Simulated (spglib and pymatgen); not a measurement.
TbPO₄ in I4₁/amd

Space group I4₁/amd, origin choice 1 (No. 141); a = 6.9072 Å, b = 6.9072 Å, c = 6.0434 Å, α = 90.00°, β = 90.00°, γ = 90.00°

| atom | site | symmetry | x | y | z |
|---|---|---|---|---|---|
| Tb | 4a | -4m2 | 0.0000 | 0.0000 | 0.0000 |
| P | 4b | -4m2 | 0.0000 | 0.0000 | 0.5000 |
| O | 16h | .m. | 0.3256 | 0.0000 | 0.0917 |

Q: List all atoms of the conventional cell.

A: 24 atoms, in fractional coordinates:

```csv
atom,x,y,z
Tb,0.0000,0.0000,0.0000
Tb,0.0000,0.5000,0.2500
Tb,0.5000,0.0000,0.7500
Tb,0.5000,0.5000,0.5000
P,0.0000,0.0000,0.5000
P,0.0000,0.5000,0.7500
P,0.5000,0.0000,0.2500
P,0.5000,0.5000,0.0000
O,0.0000,0.1744,0.3417
O,0.0000,0.3256,0.9083
O,0.0000,0.6744,0.9083
O,0.0000,0.8256,0.3417
O,0.1744,0.0000,0.6583
O,0.1744,0.5000,0.5917
O,0.3256,0.0000,0.0917
O,0.3256,0.5000,0.1583
O,0.5000,0.1744,0.4083
O,0.5000,0.3256,0.8417
O,0.5000,0.6744,0.8417
O,0.5000,0.8256,0.4083
O,0.6744,0.0000,0.0917
O,0.6744,0.5000,0.1583
O,0.8256,0.0000,0.6583
O,0.8256,0.5000,0.5917
```

Coordinates from mp-4340 of the Materials Project (computed, not measured). By spglib and pymatgen, symprec 0.01 Å.
